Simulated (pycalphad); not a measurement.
## Phase fractions of Fe-4.073Ti (wt.%)

Source of the numbers: pycalphad with the COST 507 light-alloy database (1999); pressure 1 atm. The database dates from 1999; later assessments differ in places, in temperatures and in the compounds included. Amounts are mole fractions of atoms. Kinetics are ignored, which matters at the lower temperatures.

| T (°C) | liquid | bcc | LAVES_C14 |
|---|---|---|---|
| 1477 | 1.000 | - | - |
| 1377 | - | 1.000 | - |
| 927 | - | 0.983 | 0.017 |
| 827 | - | 0.938 | 0.062 |
| 727 | - | 0.902 | 0.098 |
| 627 | - | 0.881 | 0.119 |
| 527 | - | 0.871 | 0.129 |
| 427 | - | 0.866 | 0.134 |
| 327 | - | 0.862 | 0.138 |
| 227 | - | 0.860 | 0.140 |

Database names, with the compositions (at.%) that they take in these runs: LAVES_C14: Fe 67-72 Ti 28-33.
